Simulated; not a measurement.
Cell A: a slab of MoS2 (R3m) cut along (0001), 6 atoms, hexagonal cell of 3.15 Å (8.6 Å²), symmetry P3m1, 9.2 Å thick under 16 Å of vacuum, in-plane vectors held at the crystal's; planes from bottom to top: (S | Mo | S) × 2, in two layers with no bond between them; all atoms within 0.5 Å of the crystal's sites, in a cell too small to show a reconstruction; the host is a cell from a database of computed structures that this text hasn't matched to a measured one; spin state with PBE: run without spin, k-point mesh 11×11×1.
```yaml
crystal:
  lattice:
    - [3.15313, 0.00000, 0.00000]
    - [-1.57656, 2.73069, 0.00000]
    - [0.00000, 0.00000, 24.76399]
  atoms:
    - { symbol: S, position: [0.00000, 0.00000, 0.31522] }
    - { symbol: Mo, position: [0.66667, 0.33333, 0.37850] }
    - { symbol: S, position: [0.00000, 0.00000, 0.44170] }
    - { symbol: S, position: [0.66667, 0.33333, 0.55831] }
    - { symbol: Mo, position: [0.33333, 0.66667, 0.62146] }
    - { symbol: S, position: [0.66667, 0.33333, 0.68478] }
```

Cell B: a slab of MoS2 (R3m) cut along (0001), 12 atoms, hexagonal cell of 3.15 Å (8.6 Å²), symmetry P3m1, 21.2 Å thick under 15 Å of vacuum, in-plane vectors held at the crystal's; planes from bottom to top: (S | Mo | S) × 4, its two faces unlike (dipole correction applied), in four layers with no bond between them; all atoms within 0.5 Å of the crystal's sites, in a cell too small to show a reconstruction; the host is a cell from a database of computed structures that this text hasn't matched to a measured one; spin state with PBE: run without spin, k-point mesh 11×11×1.
```
CELL_PARAMETERS angstrom
      3.15313     0.00000     0.00000
     -1.57656     2.73069     0.00000
      0.00000     0.00000    36.52380
ATOMIC_POSITIONS crystal
  S  0.00000 0.00000 0.21045
  Mo 0.66667 0.33333 0.25334
  S  0.00000 0.00000 0.29619
  S  0.66667 0.33333 0.37506
  Mo 0.33333 0.66667 0.41784
  S  0.66667 0.33333 0.46067
  S  0.33333 0.66667 0.53934
  Mo 0.00000 0.00000 0.58211
  S  0.33333 0.66667 0.62495
  S  0.00000 0.00000 0.70383
  Mo 0.66667 0.33333 0.74664
  S  0.00000 0.00000 0.78956
```

Cell C: a slab of MoS2 (R3m) cut along (0001), 24 atoms, hexagonal cell of 3.15 Å (8.6 Å²), symmetry P3m1, 45.2 Å thick under 15 Å of vacuum, in-plane vectors held at the crystal's; planes from bottom to top: (S | Mo | S) × 8, its two faces unlike (dipole correction applied), in eight layers with no bond between them; all atoms within 0.5 Å of the crystal's sites, in a cell too small to show a reconstruction; the host is a cell from a database of computed structures that this text hasn't matched to a measured one; spin state with PBE: run without spin, k-point mesh 11×11×1.
```yaml
crystal:
  lattice:
    - [3.15313, 0.00000, 0.00000]
    - [-1.57656, 2.73069, 0.00000]
    - [0.00000, 0.00000, 60.04341]
  atoms:
    - { symbol: S, position: [0.00000, 0.00000, 0.12395] }
    - { symbol: Mo, position: [0.66667, 0.33333, 0.15005] }
    - { symbol: S, position: [0.00000, 0.00000, 0.17612] }
    - { symbol: S, position: [0.66667, 0.33333, 0.22405] }
    - { symbol: Mo, position: [0.33333, 0.66667, 0.25007] }
    - { symbol: S, position: [0.66667, 0.33333, 0.27613] }
    - { symbol: S, position: [0.33333, 0.66667, 0.32404] }
    - { symbol: Mo, position: [0.00000, 0.00000, 0.35006] }
    - { symbol: S, position: [0.33333, 0.66667, 0.37612] }
    - { symbol: S, position: [0.00000, 0.00000, 0.42401] }
    - { symbol: Mo, position: [0.66667, 0.33333, 0.45004] }
    - { symbol: S, position: [0.00000, 0.00000, 0.47610] }
    - { symbol: S, position: [0.66667, 0.33333, 0.52394] }
    - { symbol: Mo, position: [0.33333, 0.66667, 0.54996] }
    - { symbol: S, position: [0.66667, 0.33333, 0.57602] }
    - { symbol: S, position: [0.33333, 0.66667, 0.62387] }
    - { symbol: Mo, position: [0.00000, 0.00000, 0.64989] }
    - { symbol: S, position: [0.33333, 0.66667, 0.67596] }
    - { symbol: S, position: [0.00000, 0.00000, 0.72382] }
    - { symbol: Mo, position: [0.66667, 0.33333, 0.74984] }
    - { symbol: S, position: [0.00000, 0.00000, 0.77590] }
    - { symbol: S, position: [0.66667, 0.33333, 0.82394] }
    - { symbol: Mo, position: [0.33333, 0.66667, 0.84999] }
    - { symbol: S, position: [0.66667, 0.33333, 0.87610] }
```

All numbers come from an electronic-structure code, plane waves with PAW, the program's default PAW set, cutoff 420 eV. The structures are at rest with PBE+D3(BJ), within the held lattices; other levels are single points on them. HSE06 runs on coarser k-point meshes, which give the PBE gaps of the finer ones within 0.03 eV. Neutral cells; Fermi-Dirac smearing of at most 0.05 eV in the solids, energies taken to zero width. The lattices are those relaxed with PBE+D3(BJ), so at other levels the solids can be strained. Larger cells are relaxed from a start prepared with the learned potential CHGNet till forces fall under 0.03 eV/Å, which some starts already meet. Cells are local rest points, mostly with their start's symmetry. No Hubbard U is applied. No correction for cell size. Spin-orbit coupling is left out. A dispersion term ran beside these levels; it doesn't touch the electrons. Gaps are highest filled to lowest empty Kohn-Sham level on the run's k-point mesh, states of defects and surfaces included; edges off the mesh make the true gap smaller, and under 0.08 eV counts as none.

Q: Rank these by band gap (eV) (lowest first), as HSE06 gives it.

A: C (1.06), B (1.39), A (1.69)
